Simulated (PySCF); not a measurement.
Gas-phase reaction: 3 SiH2(NH2)2 = 2 H2SiNH + 2 H2 + Si(NH2)4

Computed with PySCF (xtb for GFN2) and rigid-rotor harmonic-oscillator thermochemistry at 1 bar. † marks an energy on the PBE0/def2-TZVP geometry and frequencies; other levels use their own. MP2 freezes the core. All species are closed-shell singlets. No R ln 2 is added for the mirror-image form of SiH2(NH2)2. SiH2(NH2)2, H2SiNH, Si(NH2)4: computed as isolated molecules; such fragments, hydroxides, amides, oligomers or adducts are transient or little studied in the gas. MP2 isn't extrapolated to the basis-set limit; its ΔH°(298 K) is 416.0 kJ in def2-SVP and 406.6 kJ in def2-TZVPP. The harmonic model lacks anharmonicity and excited electronic states, which grow with temperature; levels with a mode under 35 cm⁻¹ are left out. Internal rotation in SiH2(NH2)2, Si(NH2)4 is treated as a harmonic vibration of one conformer, which makes the entropy rough.

```
level              ΔE electronic, kJ  ΔH°(298 K), kJ  ΔS°(298 K), J/K  ΔG°(1600 K), kJ
-----------------  -----------------  --------------  ---------------  ---------------
GFN2-xTB                         347             301              242             -103
M06-2X/def2-TZVP†                471             427              219               59
MP2/def2-TZVPP†                  451             407              219               39
PBE/def2-TZVP†                   433             389              219               22
PBE0/def2-TZVP                   484             440              219               73
```
ΔH° is lowest at GFN2-xTB and highest at PBE0/def2-TZVP. No reference value is set beside these.
